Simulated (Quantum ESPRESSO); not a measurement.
# Energy and gap at +3 % biaxial strain: 1T-SbTeCl, 1 layer

**Set-up.** Quantum ESPRESSO 7.5 driven by ASE, PBE, GBRV ultrasoft, ESM (bc1); atomic heights clamped; cell area 15.300 Å² at zero strain.

```
strain (%)  energy (meV a cell)  gap on the mesh (eV)
        −3                61.19                 1.732
      −1.5                15.08                 1.648
         0                 0.00                 1.572
      +1.5                12.66                 1.500
```

One more run was made and is withheld. What are energy and gap at +3 %, and how stiff is the sheet?

By hand: About zero, E'' = (15.08 + 12.66 − 2 × 0.00)/1.5² = 12.33 meV per %² and E' = (12.66 − 15.08)/3 = −0.81 meV per %. With E = A K ε², where K = (C11 + C22)/2 + C12 (C11 + C12 for a hexagonal sheet), K = 12.33 × 10/(2 × 15.300) × 16.02 = 65 N/m. The parabola gives E(+3 %) = 0.00 + 3 × (−0.81) + 4.5 × 12.33 = 53.1 meV. Continuing the last slope, the gap is 2 × 1.500 − 1.572 = 1.428 eV.

**Check.** E = 50.0 meV and the gap 1.433 eV. The parabola misses by +3.0 meV, too high, since bonds soften under tension. The gap's line misses by −0.005 eV.

**Limits.** Clamped heights stiffen sheets with several planes. Semilocal gap, no spin-orbit coupling.

Measured cost: 3.2 min on 4 MPI ranks of Arm Neoverse V1, shared host (Quantum ESPRESSO, whole script of 5 runs, PBE, SbTeCl, k-mesh 12×12×1, cutoff 40 Ry).

[Logs are printed without paths, hosts, clocks, repeated set-up lines and the standing remarks that a program may print on its own settings, such as how far it seeks lower states.]
